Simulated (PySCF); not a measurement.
C4H7BO, SMILES CC1=CB(O)C1.

Geometry: PBE0-D3(BJ)/def2-SVP. This is a generated structure with no PubChem entry under its InChIKey; it may be hypothetical. The values are those of a single conformer.

Computed with ωB97X/def2-TZVP (PySCF).

Symmetry labels are those of the subgroup Cs that the program uses (full group Cs).

Computed valence orbital energies around the gap with their symmetry:
```json
[
 {"orbital": "HOMO−7", "symmetry": "A'", "energy (eV)": "-14.79"},
 {"orbital": "HOMO−6", "symmetry": "A'", "energy (eV)": "-14.07"},
 {"orbital": "HOMO−5", "symmetry": "A\"", "energy (eV)": "-13.69"},
 {"orbital": "HOMO−4", "symmetry": "A\"", "energy (eV)": "-12.64"},
 {"orbital": "HOMO−3", "symmetry": "A'", "energy (eV)": "-12.14"},
 {"orbital": "HOMO−2", "symmetry": "A'", "energy (eV)": "-11.15"},
 {"orbital": "HOMO−1", "symmetry": "A'", "energy (eV)": "-10.53"},
 {"orbital": "HOMO", "symmetry": "A\"", "energy (eV)": "-9.57"},
 {"orbital": "LUMO", "symmetry": "A\"", "energy (eV)": "1.81"},
 {"orbital": "LUMO+1", "symmetry": "A'", "energy (eV)": "2.84"},
 {"orbital": "LUMO+2", "symmetry": "A'", "energy (eV)": "3.46"},
 {"orbital": "LUMO+3", "symmetry": "A\"", "energy (eV)": "4.22"}
]
```
